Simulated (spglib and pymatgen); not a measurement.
Space group R3m, hexagonal axes (No. 160); a = b = 4.8812 Å, c = 23.8907 Å, α = β = 90.00°, γ = 120.00°

```
atom  site  symmetry       x       y       z
----  ----  --------  ------  ------  ------
Al      3a        3m  0.0000  0.0000  0.8751
Nb      3a        3m  0.0000  0.0000  0.3751
Nb      3a        3m  0.0000  0.0000  0.9985
Nb      3a        3m  0.0000  0.0000  0.5012
Cr      9b        .m  0.1670  0.3339  0.2703
Cr      9b        .m  0.3350  0.1675  0.1048
Cr      3a        3m  0.0000  0.0000  0.1875
Cr      3a        3m  0.0000  0.0000  0.6875
```

Problem. How many optical modes are there at Γ, of which symmetry, and which show in IR and Raman spectra?

Solution. Point group 3m, 12 atoms in the primitive cell, 36 modes. Γ = 10A1 + 2A2 + 12E. Acoustic: A1 + E. IR active: 9A1 + 11E. Raman active: 9A1 + 11E. Silent: 2A2. (Labels as in phonopy's character tables, standard setting.)

Problem. Which tensor components does the point group allow?

Solution. 
| Property | Result |
|---|---|
| Point group | 3m |
| Centre of inversion | no |
| Chiral (Sohncke) group | no |
| Spontaneous polarisation | allowed, components z |
| Dielectric tensor | 2 independent; non-zero ε11, ε22, ε33 |
| Piezoelectric tensor | 4 independent; non-zero d15, d16, d21, d22, d24, d31, d32, d33 |
| Elastic tensor | 6 independent; non-zero C11, C12, C13, C14, C22, C23, C24, C33, C44, C55, C56, C66 |

(Cartesian frame: a along x, b in the xy plane; Voigt indices.)

Coordinates from mp-1220664 of the Materials Project (computed, not measured). Analysis: spglib and pymatgen, 0.01 Å.
